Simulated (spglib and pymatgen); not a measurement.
# Hf$_{2}$Mn in Fd-3m

```cif
data_Hf64Mn32
_chemical_formula_sum 'Hf64 Mn32'
_space_group_name_H-M_alt 'Fd-3m :1'
_space_group_IT_number 227
_space_group_name_Hall 'F 4d 2 3 -1d'
_cell_length_a 12.16650
_cell_length_b 12.16650
_cell_length_c 12.16650
_cell_angle_alpha 90.000
_cell_angle_beta 90.000
_cell_angle_gamma 90.000
loop_
_atom_site_label
_atom_site_type_symbol
_atom_site_symmetry_multiplicity
_atom_site_Wyckoff_symbol
_atom_site_fract_x
_atom_site_fract_y
_atom_site_fract_z
_atom_site_occupancy
Hf1 Hf 16 d 0.62500 0.62500 0.62500 1
Hf2 Hf 48 f 0.00000 0.00000 0.19003 1
Mn1 Mn 32 e 0.41274 0.41274 0.41274 1
```

**Question.** Describe the stacking of atomic layers parallel to (111) and the surface mesh of an ideal cut.

**Answer.** Surface mesh 8.603 Å × 8.603 Å, angle 120.0°, area 64.10 Å². The stacking repeats (up to a lateral shift) every 7.024 Å. Layers (atoms within 0.1 Å grouped), per mesh:

```
layer  height (Å)  atoms  gap to next (Å)
-----  ----------  -----  ---------------
1            0.00    Hf3             0.46
2            0.46     Hf             0.46
3            0.91    Hf3             1.56
4            2.48    Mn3             0.19
5            2.67    Hf3             0.34
6            3.01     Mn             0.96
7            3.97    Hf3             0.96
8            4.93     Mn             0.34
9            5.27    Hf3             0.19
10           5.46    Mn3             1.56
```

Coordinates from mp-1192157 of the Materials Project (computed, not measured). (spglib and pymatgen; tolerance 0.01 Å.)
